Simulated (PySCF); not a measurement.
Gas-phase reaction: 3 Si₂H₅ → 3 SiH₃ + c-Si₃H₆

Computed with PySCF and rigid-rotor harmonic-oscillator thermochemistry at 1 bar. † marks an energy on the PBE0/def2-TZVP geometry and frequencies; other levels use their own. CCSD(T) freezes the core. Open shells (unrestricted): Si₂H₅ (multiplicity 2), SiH₃ (multiplicity 2); the rest are closed-shell singlets. B3LYP is the form with VWN-RPA correlation. Si₂H₅, c-Si₃H₆: computed as isolated molecules; such fragments, hydroxides, amides, oligomers or adducts are transient or little studied in the gas. CCSD(T) isn't extrapolated to the basis-set limit; its ΔH°(298 K) is 157.8 kJ in def2-SVP and 165.4 kJ in def2-TZVPP. The harmonic model lacks anharmonicity and excited electronic states, which grow with temperature; levels with a mode under 35 cm⁻¹ are left out. Internal rotation in Si₂H₅ is treated as a harmonic vibration of one conformer, which makes the entropy rough.

ΔH° and ΔS° at 298 K: B3LYP/def2-TZVP† 164 kJ, 83 J/K; BLYP/def2-TZVP† 157 kJ, 83 J/K; CCSD(T)/def2-SVP† 158 kJ, 83 J/K; HF/def2-TZVP† 170 kJ, 83 J/K; PBE0/def2-TZVP 165 kJ, 83 J/K.

Q: With the heat capacities included, give log10 K (1 bar) at 500, 600, 1400, 1800, 2000 K from B3LYP/def2-TZVP†, BLYP/def2-TZVP†, CCSD(T)/def2-SVP†, HF/def2-TZVP†, PBE0/def2-TZVP.

A: 
```tsv
T (K)	B3LYP/def2-TZVP†	BLYP/def2-TZVP†	CCSD(T)/def2-SVP†	HF/def2-TZVP†	PBE0/def2-TZVP
500	-12.9	-12.2	-12.2	-13.5	-12.9
600	-10.1	-9.4	-9.5	-10.6	-10.1
1400	-2.2	-1.9	-2.0	-2.4	-2.2
1800	-1.0	-0.8	-0.8	-1.1	-1.0
2000	-0.6	-0.4	-0.4	-0.7	-0.6
```
